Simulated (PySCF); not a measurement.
Gas-phase reaction: 4 (CH₃)₃SiCl + C₄H₁₀ (n-butane) → 4 (CH₃)₃SiH + 2 CH + 2 CH₂Cl₂

Computed with PySCF and rigid-rotor harmonic-oscillator thermochemistry at 1 bar. S°(298 K) at PBE0/def2-TZVP differs from the NASA 1993 table for C₄H₁₀ (n-butane) (-9 J/mol/K); whether the harmonic model or the table's entry is off was not settled. † marks an energy on the PBE0/def2-TZVP geometry and frequencies; other levels use their own. 6-31G* has spherical d functions here. Open shells (unrestricted): CH (multiplicity 2, electronic degeneracy 4); the rest are closed-shell singlets. Spin-orbit splitting is ignored; it lowers the true energy and changes the entropy of CH. B3LYP is the form with VWN-RPA correlation. The harmonic model lacks anharmonicity and excited electronic states, which grow with temperature; levels with a mode under 35 cm⁻¹ are left out. Internal rotation in (CH₃)₃SiCl, C₄H₁₀ (n-butane), (CH₃)₃SiH is treated as a harmonic vibration of one conformer, which makes the entropy rough. Warning, spin contamination: CH (B3LYP/def2-TZVP†, BLYP/def2-TZVP†, M06-2X/def2-TZVP†, PBE/def2-SVP, PBE/def2-TZVP†, PBE0/def2-TZVP, r2SCAN/def2-TZVP†, ωB97M-V/def2-TZVP†).

| level | ΔE electronic, kJ | ΔH°(298 K), kJ | ΔS°(298 K), J/K | ΔG°(600 K), kJ |
|---|---|---|---|---|
| B3LYP/6-31G* | 1942 | 1860 | 485 | 1568 |
| B3LYP/def2-TZVP† | 1915 | 1835 | 481 | 1546 |
| BLYP/def2-TZVP† | 1867 | 1787 | 481 | 1497 |
| M06-2X/def2-TZVP† | 2007 | 1927 | 481 | 1637 |
| PBE/def2-SVP | 2035 | 1956 | 481 | 1666 |
| PBE/def2-TZVP† | 1990 | 1910 | 481 | 1620 |
| PBE0/def2-TZVP | 2007 | 1927 | 481 | 1637 |
| r2SCAN/def2-TZVP† | 2012 | 1932 | 481 | 1642 |
| ωB97M-V/def2-TZVP† | 2001 | 1921 | 481 | 1631 |
ΔH° is lowest at BLYP/def2-TZVP† and highest at PBE/def2-SVP. No reference value is set beside these.
